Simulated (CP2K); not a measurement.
## A self-consistent single point of ZnCoF₅ (P1, 28 atoms in the cell) with CP2K

Method: LDA (Pade form), GPW, DZVP-MOLOPT-SR-GTH basis, GTH-PADE potentials (GTH_POTENTIALS) in CP2K.

Input as run:

```
&GLOBAL
  PROJECT bulk
  RUN_TYPE ENERGY_FORCE
  PRINT_LEVEL LOW
&END GLOBAL
&FORCE_EVAL
  METHOD Quickstep
  STRESS_TENSOR ANALYTICAL
  &DFT
    BASIS_SET_FILE_NAME BASIS_MOLOPT
    POTENTIAL_FILE_NAME GTH_POTENTIALS
    &QS
      METHOD GPW
      EPS_DEFAULT 1E-10
    &END QS
    &MGRID
      CUTOFF 600
      REL_CUTOFF 50
      NGRIDS 5
    &END MGRID
    &SCF
      SCF_GUESS ATOMIC
      EPS_SCF 1E-6
      MAX_SCF 100
      ADDED_MOS 40
      &DIAGONALIZATION
        ALGORITHM STANDARD
      &END DIAGONALIZATION
      &MIXING
        METHOD BROYDEN_MIXING
        ALPHA 0.4
        NBUFFER 12
        BETA 1.5
      &END MIXING
    &END SCF
    &KPOINTS
      SCHEME MONKHORST-PACK 3 2 3
      GAMMA_CENTERED T
    &END KPOINTS
    &XC
      &XC_FUNCTIONAL PADE
      &END XC_FUNCTIONAL
    &END XC
    &PRINT
      &MO
        EIGENVALUES T
        OCCUPATION_NUMBERS T
        NDIGITS 8
        FILENAME mo
        &EACH
          QS_SCF 0
        &END EACH
        ADD_LAST NUMERIC
      &END MO
      &MULLIKEN OFF
      &END MULLIKEN
    &END PRINT
  &END DFT
  &SUBSYS
    &CELL
      A 5.21953000 0.00000000 0.00000000
      B 0.00000000 9.66428000 0.00000000
      C -2.58996200 0.00000000 6.96728600
      PERIODIC XYZ
    &END CELL
    &COORD
      SCALED
      Zn       0.52608100     0.01338800     0.25793200
      Zn       0.48525900     0.98608700     0.74883800
      Zn       0.49421700     0.51263900     0.24255700
      Zn       0.52462500     0.48364100     0.75392000
      Co       0.09914000     0.75799000     0.40265400
      Co       0.89301800     0.25068400     0.59739000
      Co       0.90647400     0.25361000     0.11320400
      Co       0.10271300     0.74767200     0.89485200
      F        0.40532800     0.88117400     0.44291000
      F        0.59517800     0.11909300     0.55944100
      F        0.61603100     0.38732700     0.06686400
      F        0.39793100     0.61391600     0.93332800
      F        0.35761900     0.61543200     0.50793500
      F        0.63662900     0.38873000     0.49290900
      F        0.64789100     0.10752300     0.97996900
      F        0.34590900     0.88559400     0.00554900
      F        0.15682900     0.39162100     0.19979200
      F        0.85005600     0.60253000     0.79875700
      F        0.84116500     0.90280100     0.29839700
      F        0.14696200     0.10005600     0.70706400
      F        0.20613400     0.14093900     0.14646600
      F        0.77660500     0.86994100     0.83838000
      F        0.78907300     0.63414000     0.35471100
      F        0.19232700     0.35924300     0.64867800
      F        0.15778200     0.68459400     0.17137000
      F        0.84964700     0.31334600     0.83883100
      F        0.83151500     0.18730400     0.33560400
      F        0.16786200     0.80898500     0.66170100
    &END COORD
    &KIND Zn
      BASIS_SET DZVP-MOLOPT-SR-GTH
      POTENTIAL GTH-PADE-q12
    &END KIND
    &KIND Co
      BASIS_SET DZVP-MOLOPT-SR-GTH
      POTENTIAL GTH-PADE-q17
    &END KIND
    &KIND F
      BASIS_SET DZVP-MOLOPT-SR-GTH
      POTENTIAL GTH-PADE-q7
    &END KIND
  &END SUBSYS
  &PRINT
    &FORCES ON
    &END FORCES
    &STRESS_TENSOR ON
    &END STRESS_TENSOR
  &END PRINT
&END FORCE_EVAL
```

Output (repeated stretches shortened):

```
 GLOBAL| Method name                                                        CP2K
 GLOBAL| Project name                                                       bulk
 GLOBAL| Run type                                                   ENERGY_FORCE

 TOTAL NUMBERS AND MAXIMUM NUMBERS

  Total number of            - Atomic kinds:                                   3
                             - Atoms:                                         28
                             - Shell sets:                                    28
                             - Shells:                                       160
                             - Primitive Cartesian functions:                148
                             - Cartesian basis functions:                    524
                             - Spherical basis functions:                    464

  Maximum angular momentum of- Orbital basis functions:                        3
                             - Local part of the GTH pseudopotential:          2
                             - Non-local part of the GTH pseudopotential:      4

 SCF PARAMETERS         Density guess:                                    ATOMIC
                        max_scf:                                             100
                        max_diis:                                              4
                        eps_scf:                                        1.00E-06
                        eps_diis:                                       1.00E-01
                        eps_eigval:                                     1.00E-05
                        level_shift [a.u.]:                             0.000000
                        added MOs                                        40    0
                        Mixing method:                            BROYDEN_MIXING
                                                charge density mixing in g-space
                        No outer SCF

 Extrapolation method: initial_guess

 Number of electrons:                                                        256
 Number of occupied orbitals:                                                128
 Number of molecular orbitals:                                               168

 Number of orbital functions:                                                464
 Number of independent orbital functions:                                    464

 SCF WAVEFUNCTION OPTIMIZATION

  Step     Update method      Time    Convergence         Total energy    Change
     1 NoMix/Diag. 0.40E+00      -     1.86424045     -1308.0819313049 -1.31E+03
     2 Broy./Diag. 0.40E+00      -     0.24873846     -1297.8070598712  1.03E+01
     3 Broy./Diag. 0.40E+00      -     0.13344862     -1303.2871632363 -5.48E+00
     4 Broy./Diag. 0.40E+00      -     0.16253211     -1309.9093122108 -6.62E+00
     5 Broy./Diag. 0.40E+00      -     0.24483379     -1310.1783639964 -2.69E-01
     6 Broy./Diag. 0.40E+00      -     0.24214135     -1309.0172982412  1.16E+00
     7 Broy./Diag. 0.40E+00      -     0.09128938     -1308.3168179762  7.00E-01
   [... 26 lines left out ...]
    34 Broy./Diag. 0.40E+00      -     0.00000399     -1307.9550578560 -1.63E-05
    35 Broy./Diag. 0.40E+00      -     0.00000182     -1307.9550599056 -2.05E-06
    36 Broy./Diag. 0.40E+00      -     0.00000196     -1307.9550446041  1.53E-05
    37 Broy./Diag. 0.40E+00      -     0.00000133     -1307.9550387526  5.85E-06
    38 Broy./Diag. 0.40E+00      -     0.00000062     -1307.9550405594 -1.81E-06

  *** SCF run converged in    38 steps ***

  Electronic density on regular grids:       -255.9999997975        0.0000002025
  Core density on regular grids:              255.9999999918       -0.0000000082
  Total charge density on r-space grids:        0.0000001942
  Total charge density g-space grids:           0.0000001942

  Overlap energy of the core charge distribution:               0.00000002112052
  Self energy of the core charge distribution:              -2502.28509917488191
  Core Hamiltonian energy:                                    715.61941650390418
  Hartree energy:                                             663.55286380301527
  Exchange-correlation energy:                               -184.84222171259333

  Total energy:                                             -1307.95504055943502

 ENERGY| Total FORCE_EVAL ( QS ) energy [hartree]          -1307.955048991897684

 FORCES| Atomic forces [hartree/bohr]
 FORCES|   Atom     x               y               z               |f|
 FORCES|      1 -1.43988187E-02  1.59669452E-03 -3.11504843E-03   1.48181963E-02
 FORCES|      2 -1.62312978E-02  2.12387506E-02 -9.78634184E-03   2.84659804E-02
 FORCES|      3 -1.15950372E-02 -6.35339057E-03 -1.47996002E-03   1.33041626E-02
 FORCES|      4 -1.73000302E-03  4.91844994E-03 -4.15495832E-03   6.66691374E-03
 FORCES|      5  1.26726951E-02 -1.47348047E-02 -2.96793294E-03   1.96601195E-02
 FORCES|      6 -1.01598817E-02 -3.28882972E-02  1.34065852E-02   3.69404902E-02
   [... 17 lines left out ...]
 FORCES|     24  4.97524323E-03  9.45629748E-03 -1.82562905E-03   1.08400890E-02
 FORCES|     25 -7.23384671E-03  1.84422393E-02 -1.11896114E-02   2.27519699E-02
 FORCES|     26  4.48493352E-03 -1.02593094E-02 -7.46032767E-04   1.12216141E-02
 FORCES|     27  1.32244339E-02  1.66523937E-02  3.04615283E-03   2.14817810E-02
 FORCES|     28 -1.55212816E-02 -7.93476011E-03  2.29106623E-03   1.75817970E-02
 FORCES| Sum     1.68553430E-04 -6.18567527E-04  1.45317677E-03
 FORCES| Total atomic force                                       1.58831948E-03

 STRESS| Analytical stress tensor [bar]
 STRESS|                        x                   y                   z
 STRESS|      x       -1.54491336608E+05   5.40894572668E+03  -1.72471880690E+03
 STRESS|      y        5.40894572668E+03  -1.42424771203E+05   2.51942623571E+03
 STRESS|      z       -1.72471880690E+03   2.51942623571E+03  -1.56376571297E+05
 STRESS| 1/3 Trace                                            -1.51097559703E+05
```

The run converged in 38 iterations.

The starting cell comes from a database of computed structures (which also holds hypothetical and non-ambient phases and stackings), without a prior relaxation at this level. Its atoms were displaced at random from the sites of space group no. 14. Spin polarisation is off, so a magnetic state, if there is one, cannot be reached. Values carry the incompleteness of an atom-centred basis. With a pressure of about -15 GPa the cell is away from its equilibrium volume at this level. Forces in this geometry exceed 1 eV/Å.

Cost on one core of a shared machine: roughly 8 min.
